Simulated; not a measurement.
# N on Rh(111): change of the work function

How does N on the fcc site change the work function of Rh(111) as the layer fills?

Program: an electronic-structure code. Level of theory: plane-wave DFT, PBE, built-in PAW. Results are calculated unless marked as measured.

**1. The starting structure**

The cell holds 4 atoms: 4 Rh. Cell: a = 2.687 Å, b = 2.687 Å, c = 24.582 Å, α = 90.0°, β = 90.0°, γ = 60.0°. Vacuum lies along c.

**2. The clean slab**

The bare slab comes first, as the zero from which every change is counted. The two lowest layers are held at bulk places and the upper ones relax. The dipole correction removes the false field that a one-sided slab makes across the periodic vacuum, so each face gets a flat vacuum level of its own.

File input.yaml:

```yaml
crystal:
  lattice:
    - [2.6870057685, 0.0, 0.0]
    - [1.3435028843, 2.3270152556, 0.0]
    - [0.0, 0.0, 24.5817930688]
  atoms:
    - { symbol: Rh, position: [0.0, 0.0, 0.3661246344] }
    - { symbol: Rh, position: [0.3333333333, 0.3333333333, 0.4553748781] }
    - { symbol: Rh, position: [0.6666666667, 0.6666666667, 0.5446251219] }
    - { symbol: Rh, position: [0.0, 0.0, 0.6338753656] }
kpoints:
  mp_grid: { grid: [12, 12, 1] }
hamiltonian:
  xc: pbe
scf:
  occupations: { method: fermi_dirac, width: 0.1 }
  convergence: { dr2_threshold: 1.0e-08 }
efield:
  axis: 3
  dipole_correction: true
  ramp_position: 0.97
  ramp_width: 0.06
relax:
  f_tol: 0.02
  max_steps: 60
  constraints: [{ sites: [0, 1] }]
output:
  write_potential: true
  write_density: true
  volumetric_format: npy
```

Run with:

```console
$ dft run input.yaml --threads 4 --pin off --max-ram 16384MiB --backend cpu --events-out ev --progress --plain --runs-dir out
```

Numbers of over 12 decimals in the logs are rounded to 6 here.

The program printed:

```text
Engine: dft, aarch64-unknown-linux-gnu
Pseudopotentials: kind: paw
Pseudopotential: Rh, paw, valence charge 17, recommended cutoff 420 eV (normal), Rh.paw
Functional definition: PBE
  parameter kappa = 0.804
  parameter beta = 0.066725
  exchange = pbe_x(kappa = kappa, mu = beta*pi^2/3)
  correlation = pbe_c(beta = beta)
Crystal: 4 atoms, lattice volume = 153.703 Å³
Basis set: ecut = 420 eV, 3065 PW (Γ), exchange–correlation on 36×36×360 points (8 copies of the dense FFT grid, shifted against one another)
Bands: 41, of which v1, the nominal top of the filled ones, is band 34 counted from 1 (33 counted from 0)
Symmetry: 6 space group operations
k-points: 19 of 144 (time reversal used)
Non-local potential: Rh, projectors of the file, l = 0: 3, l = 1: 2, l = 2: 2, l = 3: 1
PAW form: soft (Blöchl's): semilocal exchange-correlation on the pseudo side does not see the compensation charge
PAW one-centre angular grid: Rh, 590 points (default); XC on 64 Gauss nodes
Initial density: superposition of atomic densities (neutral atoms: chi_scale 0, normalization atom), corrected by the library's trained network
Initial wavefunctions: pseudopotential atomic-orbital guess
Functional: x = pbe(κ = 0.804, μ = 0.219515), c = pbe(β = 0.066725)
SCF iter   1: F=—  HF=-25610.048058 eV  |F-HF|=—  |Δ(HF+E_count)|=         —  Δρ=3.00e-3  dr2=7.23e-3  ethr=1.77e-3  p=-0.000 e·Å  D=-1.92e-14 V/Å  ΔV_dip=0.00 eV  dr2_dipole=1.99e-7  V_vac-E_F(+/−)=4.98/4.98 eV  ⟨swp⟩=8.3  Hψ=3723  notcnv=0  defer=3
efield: sawtooth ramp at fractional position 0.9700 (set: `efield.ramp_position`, or a place that a band, a saddle search or an elastic batch's reference lends), width 0.0600; the density the first Hamiltonian is built on has a dipole p = -0.000 e·Å; the dipole correction subtracts the counter field D = -1.92e-14 V/Å, which shifts the + side's vacuum level by +0.00 eV against the − side's; the planar-averaged density in the ramp window peaks in size at 3.7e-6 e/Å³
preconditioner: auto → LDOS  [metal: Δε(μ)=0.005 eV  Ē_g=5.586 eV  σ=0.100 eV  W_gap=0.01  n_scr=18 (ndim 8)  ℏωp=18.0 eV  f_vac=0.588  D(μ)=6.30/eV (n_scr^D=38)  β→1.0]
SCF iter   2: F=—  HF=-25610.050255 eV  |F-HF|=—  |Δ(HF+E_count)|=   2.20e-3  Δρ=1.42e-3  dr2=2.83e-3  ethr=1.06e-5  p=0.000 e·Å  D=2.16e-5 V/Å  ΔV_dip=-0.00 eV  dr2_dipole=2.84e-7  V_vac-E_F(+/−)=5.18/5.18 eV  ⟨swp⟩=3.2  Hψ=1977  notcnv=0  defer=5
SCF iter   3: F=—  HF=-25610.049790 eV  |F-HF|=—  |Δ(HF+E_count)|=   4.66e-4  Δρ=6.39e-4  dr2=1.01e-3  ethr=4.16e-6  p=0.000 e·Å  D=7.89e-6 V/Å  ΔV_dip=-0.00 eV  dr2_dipole=2.56e-8  V_vac-E_F(+/−)=5.16/5.16 eV  ⟨swp⟩=3.1  Hψ=1662  notcnv=0  defer=5
SCF iter   4: F=—  HF=-25610.049607 eV  |F-HF|=—  |Δ(HF+E_count)|=   1.82e-4  Δρ=2.42e-4  dr2=8.22e-5  ethr=1.49e-6  p=0.000 e·Å  D=4.71e-6 V/Å  ΔV_dip=-0.00 eV  dr2_dipole=6.13e-10  V_vac-E_F(+/−)=5.17/5.17 eV  ⟨swp⟩=2.0  Hψ=1119  notcnv=0  defer=5
SCF iter   5: F=—  HF=-25610.049591 eV  |F-HF|=—  |Δ(HF+E_count)|=   1.68e-5  Δρ=6.97e-5  dr2=8.06e-6  ethr=1.21e-7  p=0.000 e·Å  D=3.22e-6 V/Å  ΔV_dip=-0.00 eV  dr2_dipole=2.45e-10  V_vac-E_F(+/−)=5.17/5.17 eV  ⟨swp⟩=2.5  Hψ=1423  notcnv=0  defer=5
SCF iter   6: F=—  HF=-25610.049590 eV  |F-HF|=—  |Δ(HF+E_count)|=   6.64e-7  Δρ=1.34e-5  dr2=5.18e-7  ethr=1.18e-8  p=0.000 e·Å  D=1.21e-6 V/Å  ΔV_dip=-0.00 eV  dr2_dipole=9.29e-12  V_vac-E_F(+/−)=5.17/5.17 eV  ⟨swp⟩=2.1  Hψ=1270  notcnv=0  defer=5
SCF iter   7: F=—  HF=-25610.049590 eV  |F-HF|=—  |Δ(HF+E_count)|=   2.79e-7  Δρ=5.14e-6  dr2=1.23e-7  ethr=7.62e-10  p=0.000 e·Å  D=5.79e-7 V/Å  ΔV_dip=-0.00 eV  dr2_dipole=1.73e-12  V_vac-E_F(+/−)=5.17/5.17 eV  ⟨swp⟩=3.3  Hψ=1732  notcnv=0  defer=5
SCF iter   8: F=—  HF=-25610.049590 eV  |F-HF|=—  |Δ(HF+E_count)|=   5.12e-8  Δρ=1.84e-6  dr2=1.43e-8  ethr=1.82e-10  p=0.000 e·Å  D=2.16e-7 V/Å  ΔV_dip=-0.00 eV  dr2_dipole=2.19e-13  V_vac-E_F(+/−)=5.17/5.17 eV  ⟨swp⟩=2.2  Hψ=975  notcnv=0  defer=5
SCF iter   9: F=-25610.049590 eV  HF=-25610.049590 eV  |F-HF|=2.91e-9  |Δ(HF+E_count)|=   5.47e-9  Δρ=5.56e-7  dr2=7.73e-10  ethr=1.47e-11  p=0.000 e·Å  D=8.59e-8 V/Å  ΔV_dip=-0.00 eV  dr2_dipole=7.15e-13  V_vac-E_F(+/−)=5.17/5.17 eV  ⟨swp⟩=9.8  Hψ=5462  notcnv=0
SCF 1 converged in 9 iterations: F = -25610.049590 eV  dr2 = 7.73e-10
  greatest PAW one-centre occupation: 1.000 electrons in one spin orbital (limit 2), on the Rh atom at site 2 (counted from 0), in its partial waves of l = 0
relax step   1: F+E_penalty+E_count = -25610.04959025 eV  Δ(F+E_penalty+E_count) = +0.000e0 eV  max|allowed force component| = 3.499e-2 eV/Å  Δτ_max = 0.0000 Å  (9 SCF iters, accepted)
Initial density: handed on by an earlier stage of this run
Initial wavefunctions: those handed on with the density
iter 1 solved again at ethr=2.02e-5 eV; its pass at ethr=3.10e-3 eV (dr2=1.37e-2 eV) is discarded
SCF iter   1: F=—  HF=-25610.049956 eV  |F-HF|=—  |Δ(HF+E_count)|=         —  Δρ=1.41e-3  dr2=1.32e-2  ethr=2.02e-5  p=-0.000 e·Å  D=-1.72e-8 V/Å  ΔV_dip=0.00 eV  dr2_dipole=4.55e-3  V_vac-E_F(+/−)=5.17/5.17 eV  ⟨swp⟩=1.3  Hψ=2099  notcnv=0  defer=5
efield: sawtooth ramp at fractional position 0.9700 (set: `efield.ramp_position`, or a place that a band, a saddle search or an elastic batch's reference lends), width 0.0600; the density the first Hamiltonian is built on has a dipole p = -0.000 e·Å; the dipole correction subtracts the counter field D = -1.72e-8 V/Å, which shifts the + side's vacuum level by +0.00 eV against the − side's; the planar-averaged density in the ramp window peaks in size at 1.1e-6 e/Å³
preconditioner: auto → LDOS  [metal: Δε(μ)=0.011 eV  Ē_g=5.583 eV  σ=0.100 eV  W_gap=0.03  n_scr=18 (ndim 8)  ℏωp=18.0 eV  f_vac=0.589  D(μ)=6.28/eV (n_scr^D=38)  β→1.0]
SCF iter   2: F=—  HF=-25610.049812 eV  |F-HF|=—  |Δ(HF+E_count)|=   1.45e-4  Δρ=5.73e-4  dr2=4.48e-4  ethr=1.95e-5  p=-0.000 e·Å  D=-7.30e-5 V/Å  ΔV_dip=0.00 eV  dr2_dipole=6.02e-5  V_vac-E_F(+/−)=5.17/5.17 eV  ⟨swp⟩=1.3  Hψ=785  notcnv=0  defer=5
SCF iter   3: F=—  HF=-25610.049720 eV  |F-HF|=—  |Δ(HF+E_count)|=   9.20e-5  Δρ=3.44e-4  dr2=2.78e-4  ethr=6.58e-7  p=0.000 e·Å  D=3.36e-4 V/Å  ΔV_dip=-0.01 eV  dr2_dipole=5.68e-5  V_vac-E_F(+/−)=5.16/5.17 eV  ⟨swp⟩=3.8  Hψ=1937  notcnv=0  defer=5
SCF iter   4: F=—  HF=-25610.049680 eV  |F-HF|=—  |Δ(HF+E_count)|=   4.00e-5  Δρ=4.06e-5  dr2=4.97e-6  ethr=4.09e-7  p=0.000 e·Å  D=1.14e-4 V/Å  ΔV_dip=-0.00 eV  dr2_dipole=1.06e-8  V_vac-E_F(+/−)=5.17/5.17 eV  ⟨swp⟩=2.0  Hψ=1120  notcnv=0  defer=5
SCF iter   5: F=—  HF=-25610.049673 eV  |F-HF|=—  |Δ(HF+E_count)|=   6.23e-6  Δρ=1.60e-5  dr2=7.23e-7  ethr=7.30e-9  p=0.000 e·Å  D=1.16e-4 V/Å  ΔV_dip=-0.00 eV  dr2_dipole=1.40e-8  V_vac-E_F(+/−)=5.17/5.17 eV  ⟨swp⟩=3.6  Hψ=1778  notcnv=0  defer=5
SCF iter   6: F=—  HF=-25610.049674 eV  |F-HF|=—  |Δ(HF+E_count)|=   4.90e-7  Δρ=5.88e-6  dr2=1.11e-7  ethr=1.06e-9  p=0.000 e·Å  D=1.19e-4 V/Å  ΔV_dip=-0.00 eV  dr2_dipole=8.70e-9  V_vac-E_F(+/−)=5.17/5.17 eV  ⟨swp⟩=2.1  Hψ=1053  notcnv=0  defer=5
SCF iter   7: F=-25610.049674 eV  HF=-25610.049674 eV  |F-HF|=3.74e-8  |Δ(HF+E_count)|=   1.26e-7  Δρ=1.67e-6  dr2=5.94e-9  ethr=1.47e-11  p=0.000 e·Å  D=1.18e-4 V/Å  ΔV_dip=-0.00 eV  dr2_dipole=2.05e-11  V_vac-E_F(+/−)=5.17/5.17 eV  ⟨swp⟩=8.8  Hψ=6148  notcnv=0
SCF 2 converged in 7 iterations: F = -25610.049674 eV  dr2 = 5.94e-9
relax step   2: F+E_penalty+E_count = -25610.04967410 eV  Δ(F+E_penalty+E_count) = -8.384e-5 eV  max|allowed force component| = 2.244e-2 eV/Å  Δτ_max = 0.0127 Å  (7 SCF iters, accepted)
SCF iter   1: F=—  HF=-25610.049763 eV  |F-HF|=—  |Δ(HF+E_count)|=         —  Δρ=5.17e-4  dr2=1.81e-3  ethr=2.64e-5  p=0.000 e·Å  D=1.18e-4 V/Å  ΔV_dip=-0.00 eV  dr2_dipole=6.21e-4  V_vac-E_F(+/−)=5.17/5.17 eV  ⟨swp⟩=2.1  Hψ=1238  notcnv=0  defer=5
efield: sawtooth ramp at fractional position 0.9700 (set: `efield.ramp_position`, or a place that a band, a saddle search or an elastic batch's reference lends), width 0.0600; the density the first Hamiltonian is built on has a dipole p = 0.000 e·Å; the dipole correction subtracts the counter field D = 1.18e-4 V/Å, which shifts the + side's vacuum level by -0.00 eV against the − side's; the planar-averaged density in the ramp window peaks in size at 9.0e-7 e/Å³
preconditioner: auto → LDOS  [metal: Δε(μ)=0.011 eV  Ē_g=5.578 eV  σ=0.100 eV  W_gap=0.03  n_scr=18 (ndim 8)  ℏωp=18.0 eV  f_vac=0.589  D(μ)=6.28/eV (n_scr^D=38)  β→1.0]
SCF iter   2: F=—  HF=-25610.049743 eV  |F-HF|=—  |Δ(HF+E_count)|=   2.08e-5  Δρ=1.96e-4  dr2=5.12e-5  ethr=2.66e-6  p=0.000 e·Å  D=1.57e-4 V/Å  ΔV_dip=-0.00 eV  dr2_dipole=7.88e-6  V_vac-E_F(+/−)=5.17/5.17 eV  ⟨swp⟩=1.2  Hψ=936  notcnv=0  defer=5
SCF iter   3: F=—  HF=-25610.049729 eV  |F-HF|=—  |Δ(HF+E_count)|=   1.37e-5  Δρ=1.13e-4  dr2=3.33e-5  ethr=7.53e-8  p=0.000 e·Å  D=2.72e-6 V/Å  ΔV_dip=-0.00 eV  dr2_dipole=7.51e-6  V_vac-E_F(+/−)=5.17/5.17 eV  ⟨swp⟩=3.4  Hψ=1737  notcnv=0  defer=5
SCF iter   4: F=—  HF=-25610.049724 eV  |F-HF|=—  |Δ(HF+E_count)|=   4.52e-6  Δρ=1.39e-5  dr2=6.45e-7  ethr=4.89e-8  p=0.000 e·Å  D=7.60e-5 V/Å  ΔV_dip=-0.00 eV  dr2_dipole=1.24e-8  V_vac-E_F(+/−)=5.17/5.17 eV  ⟨swp⟩=2.0  Hψ=1111  notcnv=0  defer=5
SCF iter   5: F=—  HF=-25610.049722 eV  |F-HF|=—  |Δ(HF+E_count)|=   2.95e-6  Δρ=5.64e-6  dr2=9.33e-8  ethr=9.48e-10  p=0.000 e·Å  D=7.48e-5 V/Å  ΔV_dip=-0.00 eV  dr2_dipole=3.73e-9  V_vac-E_F(+/−)=5.17/5.17 eV  ⟨swp⟩=3.6  Hψ=1645  notcnv=0  defer=5
SCF iter   6: F=—  HF=-25610.049722 eV  |F-HF|=—  |Δ(HF+E_count)|=   1.30e-7  Δρ=1.95e-6  dr2=1.17e-8  ethr=1.37e-10  p=0.000 e·Å  D=7.30e-5 V/Å  ΔV_dip=-0.00 eV  dr2_dipole=7.61e-10  V_vac-E_F(+/−)=5.17/5.17 eV  ⟨swp⟩=2.2  Hψ=1093  notcnv=0  defer=5
SCF iter   7: F=-25610.049722 eV  HF=-25610.049722 eV  |F-HF|=9.63e-9  |Δ(HF+E_count)|=   1.96e-8  Δρ=6.17e-7  dr2=1.05e-9  ethr=1.47e-11  p=0.000 e·Å  D=7.30e-5 V/Å  ΔV_dip=-0.00 eV  dr2_dipole=6.42e-13  V_vac-E_F(+/−)=5.17/5.17 eV  ⟨swp⟩=9.8  Hψ=5444  notcnv=0
SCF 3 converged in 7 iterations: F = -25610.049722 eV  dr2 = 1.05e-9
relax step   3: F+E_penalty+E_count = -25610.04972167 eV  Δ(F+E_penalty+E_count) = -4.757e-5 eV  max|allowed force component| = 3.975e-4 eV/Å  Δτ_max = 0.0047 Å  (7 SCF iters, accepted)
NSCF: frozen V_eff on 19 k-points
the band table was solved once a step of the walk had ended and its energy, with any forces and stress, was formed, with the checks that follow a solve (3909 applications of the Hamiltonian). They found nothing against the state; the energy, forces and stress were not computed again (output.eigenvalues in the input reference)
WARN: The output density's exchange-correlation potential varies sharply where the density is thin. Do not read a vacuum level from v_tot or v_xc, or from such a field of the output density. On a cell that repeats whose density bears no net charge and no dipole along the vacuum's axis use v_es (v_loc + v_h of the components); under efield.dipole_correction with no amplitude use v_es + v_field, which holds any externa [...]
SCF converged after 7 iterations
Free energy (F): -25610.049722 eV
Harris-Foulkes:  -25610.049722 eV  (|F-HF|=9.63e-9)
Internal energy: -25609.837670 eV  (E = F + TS)
E sigma→0 (E₀):  -25609.943696 eV
Entropy (-TS):   -0.212052 eV (-53.013 meV/atom)
Fermi energy:    4.706112 eV
Dipole field:    D = 0.000072 V/Å  (p = 0.000061 e·Å, saw-weighted, corrected)
Work function:   Φ+ = 5.1674 eV   Φ− = 5.1692 eV
Levels:          The Fermi level and band energies are counted from a zero that moves with the ramp; work functions are not
--- Per-component energies (eV) ---
  E_band       = -1526.571688
  E_kinetic    = 2290.090185
  E_local      = -122491.003598  (includes V_loc(G=0)·N_el)
  E_nonlocal   = 1421.302643
  E_hartree    = 59724.727791
  E_xc         = -884.908045
  E_vxc        = -1110.509521  (∫ρ·V_xc dr)
  E_paw        = -14348.611587  (= ΣΔE_a)
  E_vpaw       = -1085.912723  (= ΣTr[D̂ρ^β])
  E_aug_tail   = 0.003404  (compensation charges beyond the density's cutoff)
  E_efield     = 0.000000  (sawtooth field / dipole correction)
  E_vefield    = 0.000014  (∫n·V_field dr)
  E_ewald      = 48678.561538
  E_smearing   = -0.212052  (= −TS)
  E_closure    = -0.000000  (closes the sum)
  Σ components = -25610.049722   (vs F -25610.049722, Δ=0.00e0)
--- Forces (eV/Å), atoms counted from 1 ---
  atom   1  Rh    -0.00000000     0.00000000     0.03097946
  atom   2  Rh    -0.00000000    -0.00000000    -0.03084720
  atom   3  Rh    -0.00000000     0.00000000    -0.00039750
  atom   4  Rh     0.00000000    -0.00000000     0.00027289
  max |Σ_I F_I| component: 7.64e-6 eV/Å
--- Band table (eV; the first three rows and the last of 19) ---
  k-point 0: bands = [... 30 lower, 2.7526, 3.6994, 3.6994, 3.9980, 3.9980, 4.7099, 4.7099, 4.8205, ... 3 higher]
  k-point 1: bands = [... 30 lower, 2.5536, 3.5756, 3.5774, 3.8488, 4.0260, 4.1381, 4.5315, 4.7073, ... 3 higher]
  k-point 2: bands = [... 30 lower, 2.9651, 3.0842, 3.3252, 3.5013, 3.8110, 4.0323, 4.6964, 5.0882, ... 3 higher]
  k-point 18: bands = [... 30 lower, 3.6443, 3.6486, 4.5244, 4.8653, 4.9521, 4.9529, 11.6585, 11.8523, ... 3 higher]
--- Relaxed structure (3 steps of the walk, 3 accepted, 0 SCFs on fresh bases) ---
  F+E_penalty+E_count = -25610.04972167 eV   max|allowed force component| = 3.975e-4 eV/Å
  atoms:
    - { symbol: Rh, position: [0.0, 0.0, 0.3661246344] }
    - { symbol: Rh, position: [0.333333, 0.333333, 0.455375] }
    - { symbol: Rh, position: [0.666667, 0.666667, 0.544472] }
    - { symbol: Rh, position: [0, 0, 0.633551] }
```

Elapsed: 9.4 s, on 4 threads of Arm Neoverse V1, shared host; peak memory 0.46 GiB.

Step by step:

| step | energy less that of the first step (eV) | largest force component (eV/Å) |
| --- | --- | --- |
| 1 | 0.0000 | 0.0350 |
| 2 | -0.0001 | 0.0224 |
| 3 | -0.0001 | 0.0004 |

The run keeps the 6 symmetry operations that it works with, so distortions that break them were not tested.

The relaxed structure:

```xyz
4
Lattice="2.6870 0.0000 0.0000 1.3435 2.3270 0.0000 0.0000 0.0000 24.5818" Properties=species:S:1:pos:R:3
Rh    0.0000    0.0000    9.0000
Rh    1.3435    0.7757   11.1939
Rh    2.6870    1.5513   13.3841
Rh    0.0000    0.0000   15.5738
```

This step gave:

```
energy at zero smearing   : -25609.9437 eV
work function, upper face : 5.167 eV
dipole along the normal   : 6.10e-5 e·Å
```

Running mean over 2.194 Å of the planar mean; the ramp of the sawtooth is left out. The electron's electrostatic potential energy less the Fermi level by z:

z (Å), electron's electrostatic potential energy less the Fermi level (eV) and a bar from the least value:
```
      3.5        5.2 ##############################
      4.0        5.2 ##############################
      4.5        5.2 ##############################
      5.0        5.2 ##############################
      5.5        5.2 ##############################
      6.0        5.1 ##############################
      6.5        4.9 ##############################
      7.0        4.2 ############################
      7.5        1.0 #######################
      8.0       -5.6 #############
      8.5      -11.0 ####
      9.0      -12.7 #
      9.5      -13.0 #
     10.0      -13.1 
     10.5      -13.1 
     11.0      -13.2 
     11.5      -13.3 
     12.0      -13.3 
     12.5      -13.3 
     13.0      -13.3 
     13.5      -13.2 
     14.0      -13.2 
     14.5      -13.1 
     15.0      -13.0 
     15.5      -12.8 #
     16.0      -11.5 ###
     16.5       -6.6 ###########
     17.0        0.1 ######################
     17.5        3.9 ############################
     18.0        4.8 #############################
     18.5        5.1 ##############################
     19.0        5.1 ##############################
     19.5        5.2 ##############################
     20.0        5.2 ##############################
     20.5        5.2 ##############################
     21.0        5.2 ##############################
     21.5        5.2 ##############################
```

The relaxation took 3 steps and lowered the energy by 1.3e-4 eV; the largest force on the free atoms ends at 4.0e-4 eV/Å.

The work function of the upper face is 5.17 eV.

[end of part 1 of 4]

[Logs are printed without paths, hosts, clocks, repeated set-up lines and the standing remarks that a program may print on its own settings, such as how far it seeks lower states.]

[Hosts, paths, dates, database ids (printed as entryN), source tags and the programs' standing remarks are cut or masked in the printed files.]

[Maps of the electrostatic potential energy from the program leave out the sawtooth potential of an applied field or a dipole correction, so their vacuum need not be flat; planar profiles and work functions include it.]
